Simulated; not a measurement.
Cl2Ge, SMILES `[Cl][Ge][Cl]` (lower singlet) (charge 0, multiplicity 1). This singlet lies 2.59 eV below the relaxed triplet at the level frozen-core CCSD(T)/cc-pVTZ // B3LYP-D3(BJ)/def2-TZVP.

All values below come from frozen-core fic-MRCISD+Q@CASSCF(14e,10o)/cc-pVTZ // B3LYP-D3(BJ)/def2-TZVP.

Input for the program:
```yaml
crystal:
  periodic: [false, false, false]
  atoms:
    - { symbol: Cl, position_ang: [1.693819, -0.468301, -0.000005] }
    - { symbol: Ge, position_ang: [-0.001259, 0.941129, -0.000002] }
    - { symbol: Cl, position_ang: [-1.69256, -0.472828, 0.000007] }
basis:
  gaussian: { orbitals: cc-pVTZ }
correlation:
  method: fic_mrcisd_q
  active_space:
    window: { electrons: 14, orbitals: 10 }
    shells:
      - { species: Cl, l: p, shell: 3 }
      - { species: Ge, l: p, shell: 4 }
      - { species: Ge, l: s, shell: 4 }
```

Output:

```
Functional definition: HF
1294 factors; integrals over basis functions are off by at most 1.1e-7 eV
mean field evaluation 1: about -81484.0825 eV, gradient 1.8e1 eV
mean field evaluation 2: about -81484.2304 eV, gradient 1.9e1 eV
mean field evaluation 4: about -81485.4871 eV, gradient 1.6e0 eV
mean field evaluation 8: about -81485.5196 eV, gradient 2.3e-1 eV
mean field evaluation 16: about -81485.5201 eV, gradient 2.2e-6 eV
mean field -81485.52011127 eV, -2994.5376312201 hartree, gradient 2.2e-6 eV, S^2 0.000000; 0 other end points of the search recorded, 0 dependent functions left out
reference -81485.52011127 eV, -2994.5376312201 hartree; 33, 33 occupied and 78, 78 virtual orbitals, 1294 factors
state -81486.80264822 eV, -2994.5847635835 hartree
contracted CI cycle   1: correlation 0.00000000 eV, 0.0000000000 hartree, residual 3.61e1 eV
contracted CI cycle   2: correlation -12.17111628 eV, -0.4472802734 hartree, residual 5.99e0 eV
contracted CI cycle   3: correlation -12.56360954 eV, -0.4617041347 hartree, residual 1.18e0 eV
contracted CI cycle   4: correlation -12.57856036 eV, -0.4622535672 hartree, residual 2.95e-1 eV
contracted CI cycle   5: correlation -12.57952316 eV, -0.4622889496 hartree, residual 7.43e-2 eV
contracted CI cycle   6: correlation -12.57958063 eV, -0.4622910614 hartree, residual 1.71e-2 eV
contracted CI cycle   7: correlation -12.57958349 eV, -0.4622911665 hartree, residual 3.82e-3 eV
contracted CI cycle   8: correlation -12.57958364 eV, -0.4622911720 hartree, residual 8.97e-4 eV
state -81486.80264822 eV, -2994.5847635835 hartree; corrected -81501.24081108 eV, -2995.1153562819 hartree
Total energy: -81501.24081108 eV, -2995.1153562819 hartree
Checks for a lower state left out: starts, orbital_swaps
```
